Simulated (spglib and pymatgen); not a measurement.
This cell was written in a non-standard basis with a shifted origin.

```xyz
40
Lattice="19.0095 -0.3737 0.3209 -10.0614 -4.6854 8.6120 -19.1873 -6.6532 2.0242" Properties=species:S:1:pos:R:3 pbc="T T T"
Na    -4.3876    -4.6203     4.2418
Na    -8.5749    -6.0043     4.9960
Na   -13.5660    -6.7808     8.7794
Na    -9.4579    -8.5292     9.0704
P     -1.1733    -2.8467     3.5491
P    -11.7892    -7.7779     5.6887
P    -25.3480   -10.1338     9.3090
P      8.6299    -2.9920     3.3515
P     -7.4714    -4.7277     8.6372
P      2.3241    -5.1763     8.5408
P     -2.5829    -8.0064     6.2072
P    -15.5525   -10.5823     9.2126
S     -4.4300    -8.5173     6.7417
S     -7.0372    -3.3661     5.4920
S      0.6591    -2.0696     2.9484
S      5.4484    -4.7420     7.0957
S      7.5185    -4.1165     2.0344
S    -15.5183    -6.8534     3.7944
S      3.8799    -4.0486     2.0141
S     -5.9253    -7.2585     3.7458
S     -5.6502    -4.0150     1.4600
S      2.5558    -3.7711     5.4433
S     -2.0812    -3.9744     2.1708
S      0.5986    -6.2564     2.4629
S     -4.3749    -4.5450     7.2987
S      8.3985    -3.9716     5.1658
S     -7.3123    -6.6095     7.7778
S    -13.6216    -8.5550     6.2894
S    -18.6490   -10.7650    10.5511
S    -10.8813    -6.6502     7.0670
S     -2.3515    -7.0267     4.3929
S     -1.4715    -6.8818     7.5243
S    -11.8805    -6.9525     3.8252
S     10.4771    -2.4810     2.8170
S     -1.0820    -3.6721     5.4126
S      2.1671    -6.9497     7.5446
Sb     6.0264    -4.5293     4.1498
Sb    -4.9529    -6.5530     8.9611
Sb     0.0207    -6.4690     5.4089
Sb   -18.0710    -8.7570     8.8887
```

Q: Reduce this cell to its standard setting and name the space group.

A: Monoclinic, point group 2/m, Pearson symbol mP40; the primitive cell holds 40 atoms. Sites, in one of the equivalent choices of origin:

Space group P2₁/c (No. 14); a = 11.426 Å, b = 7.410 Å, c = 11.935 Å, α = γ = 90.00°, β = 108.96°

| atom | site | symmetry | x | y | z |
|---|---|---|---|---|---|
| Na | 4e | 1 | 0.4031 | 0.3886 | 0.1203 |
| Sb | 4e | 1 | 0.1320 | 0.6607 | 0.3209 |
| P | 4e | 1 | 0.2441 | 0.9000 | 0.1653 |
| P | 4e | 1 | 0.2462 | 0.1216 | 0.2959 |
| S | 4e | 1 | 0.8228 | 0.4906 | 0.0848 |
| S | 4e | 1 | 0.6579 | 0.1964 | 0.2244 |
| S | 4e | 1 | 0.1243 | 0.3065 | 0.1959 |
| S | 4e | 1 | 0.4201 | 0.2100 | 0.3661 |
| S | 4e | 1 | 0.3125 | 0.9942 | 0.0433 |
| S | 4e | 1 | 0.0642 | 0.8087 | 0.1100 |

The structure is the DFT-relaxed one (GGA, GGA+U or r2SCAN) of Materials Project entry mp-554384. Analysis: spglib and pymatgen, 0.01 Å.
